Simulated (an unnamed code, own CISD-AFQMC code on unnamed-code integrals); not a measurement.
C2H4, SMILES `[CH]C` (excited singlet) (charge 0, multiplicity 1). This singlet is an excited state, 0.14 eV above the relaxed triplet at the level composite: frozen-core CCSD(T) with HF/cc-pVQZ and the correlation energy extrapolated as X^-3 from cc-pVTZ and cc-pVQZ, plus CCSDT(Q) minus CCSD(T) in cc-pVDZ // PBE0-D3(BJ)/def2-TZVP (unnamed code).

Z-matrix (Å, degrees):
```
C
H 1 1.0912
H 1 1.0971 2 113.39
C 1 1.4328 2 117.32 3 153.47
H 4 1.1090 1 106.33 2 -170.46
H 1 1.1386 2 105.00 3 -116.39
```
Charge 0, multiplicity 1.

Frozen-core correlation energies in cc-pVDZ at a geometry from PBE0-D3(BJ)/def2-TZVP, on an HF energy of -77.92942 Ha (<S^2> = 0.00, restricted and unstable towards unrestricted orbitals). Wave-function levels are from the unnamed code, the walk from an own CISD-AFQMC code on the unnamed code integrals (time step 0.005/Ha, trial state from CCSD amplitudes, largest double 0.09).

| level | correlation energy (mHa) |
|---|---|
| MP2 | -258.7 |
| CCSD | -295.6 |
| CCSD(T) | -304.1 |
| CCSDT(Q) | -305.5 |

Problem. What correlation energy does phaseless AFQMC give, and where does it lie among these levels?

Solution. -305.4 ± 0.3 mHa (one standard error). AFQMC minus each level: MP2 -46.7 mHa, CCSD -9.8 mHa, CCSD(T) -1.3 mHa, CCSDT(Q) +0.1 mHa.
